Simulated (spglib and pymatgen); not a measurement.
# ErZrSb in I4/mmm

```cif
data_Er4Sb4Zr4
_chemical_formula_sum 'Er4 Zr4 Sb4'
_space_group_name_H-M_alt 'I4/mmm'
_space_group_IT_number 139
_space_group_name_Hall '-I 4 2'
_cell_length_a 4.25229
_cell_length_b 4.25229
_cell_length_c 16.48882
_cell_angle_alpha 90.000
_cell_angle_beta 90.000
_cell_angle_gamma 90.000
loop_
_atom_site_label
_atom_site_type_symbol
_atom_site_symmetry_multiplicity
_atom_site_Wyckoff_symbol
_atom_site_fract_x
_atom_site_fract_y
_atom_site_fract_z
_atom_site_occupancy
Er1 Er 4 e 0.00000 0.00000 0.32408 1
Zr1 Zr 4 c 0.00000 0.50000 0.00000 1
Sb1 Sb 4 e 0.00000 0.00000 0.13488 1
```

Decompose the zone-centre vibrations into irreducible representations and say which are IR or Raman active.

Point group 4/mmm, 6 atoms in the primitive cell, 18 modes. Γ = 2A1g + 2Eg + 3A2u + B2u + 4Eu. Acoustic: A2u + Eu. IR active: 2A2u + 3Eu. Raman active: 2A1g + 2Eg. Silent: B2u. (Labels as in phonopy's character tables, standard setting.)

Structure: Materials Project mp-5848, relaxed with DFT. Analysis: spglib and pymatgen, 0.01 Å.
